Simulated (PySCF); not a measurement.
A small calculation by hand: refractive index and permittivity of the vapour

Zr(OH)4 (H4O4Zr), SMILES [OH][Zr]([OH])([OH])[OH], multiplicity 1.

The structure is a stationary point at PBE-D3(BJ)/def2-SVP. The spin state was assumed, not searched. The isomer is the one that the SMILES or the coordinates give; other isomers of the formula were not compared. The def2 effective core potentials stand for the cores of Zr; spin–orbit coupling is left out. The values are those of a single conformer.

ωB97X/def2-TZVP in PySCF gives a mean static polarisability of 50.5 bohr³ and a dipole moment of 0.00 D. Take an ideal gas at 298.15 K and 1 bar, whether or not the substance is that volatile.

Task: Work out n − 1 in the optical limit and the static ε − 1.

Result: 
Polarisability volume α' = 50.5 × 0.148185 = 7.48 Å³. Number density N = p/kT = 2.43e-5 Å⁻³.
Dilute limit of Lorentz–Lorenz: n − 1 = 2π N α' = 0.0011.
Orientation term of Debye: μ²/(3kT) = 8.098 Å³ × μ²(D²) = 0.00 Å³.
ε − 1 = 4π N (α' + μ²/3kT) = 0.0023. With no permanent dipole, ε equals n² in this model. Vibrational polarisation and dispersion are left out.
